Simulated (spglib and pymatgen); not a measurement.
## Sm$_{2}$Fe$_{2}$Se$_{2}$O$_{3}$: one structure

Space group I4/mmm (No. 139); a = b = 4.0548 Å, c = 18.7886 Å, α = β = γ = 90.00°

| atom | site | symmetry | x | y | z |
|---|---|---|---|---|---|
| Sm | 4e | 4mm | 0.0000 | 0.0000 | 0.3103 |
| Fe | 4c | mmm. | 0.0000 | 0.5000 | 0.0000 |
| Se | 4e | 4mm | 0.0000 | 0.0000 | 0.1006 |
| O | 4d | -4m2 | 0.0000 | 0.5000 | 0.2500 |
| O | 2b | 4/mmm | 0.0000 | 0.0000 | 0.5000 |

Q: List the spots of the zero-order Laue zone for the beam along [111].

A: one of each Friedel pair, out to 0.93 1/Å (kinematic intensities, thin crystal, no double diffraction; above 0.5 % of the strongest):

| hkl | g (1/Å) | d (Å) | I (%) |
|---|---|---|---|
| 1 -1 0 | 0.349 | 2.867 | 55 |
| 1 1 -2 | 0.365 | 2.742 | 30 |
| 2 1 -3 | 0.574 | 1.742 | 9.1 |
| 1 2 -3 | 0.574 | 1.742 | 9.1 |
| 2 -2 0 | 0.698 | 1.434 | 100 |
| 2 2 -4 | 0.729 | 1.371 | 2.7 |
| 3 0 -3 | 0.757 | 1.321 | 5.3 |
| 0 3 -3 | 0.757 | 1.321 | 5.3 |
| 3 -1 -2 | 0.787 | 1.270 | 7.3 |
| 1 -3 2 | 0.787 | 1.270 | 7.3 |
| 3 1 -4 | 0.808 | 1.237 | 13 |
| 1 3 -4 | 0.808 | 1.237 | 13 |
| 3 2 -5 | 0.928 | 1.077 | 23 |
| 2 3 -5 | 0.928 | 1.077 | 23 |

Coordinates from mp-1079176 of the Materials Project (computed, not measured). Analysis: spglib and pymatgen, 0.01 Å.
